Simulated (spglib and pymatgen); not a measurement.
LaYMg₆: orthorhombic, a = 5.2357 Å, b = 7.0242 Å, c = 11.4027 Å, α = 90.00°, β = 90.00°, γ = 90.00°.

Compute d for (-2 3 2) and (3 0 -2) and their interplanar angle.

d(-2 3 2) = 1.669 Å, d(3 0 -2) = 1.669 Å, angle between normals 134.0°; both lie in the zone [-6 2 -9].

Compute d for (0 -2 3) and (131) and their interplanar angle.

d(0 -2 3) = 2.579 Å, d(131) = 2.101 Å, angle between normals 122.3°; both lie in the zone [-11 3 2].

Compute d for (230) and (3 -2 3) and their interplanar angle.

d(230) = 1.745 Å, d(3 -2 3) = 1.445 Å, angle between normals 75.8°; both lie in the zone [9 -6 -13].

Structure: Materials Project mp-1022924, relaxed with DFT. Worked out with spglib and pymatgen to 0.01 Å.
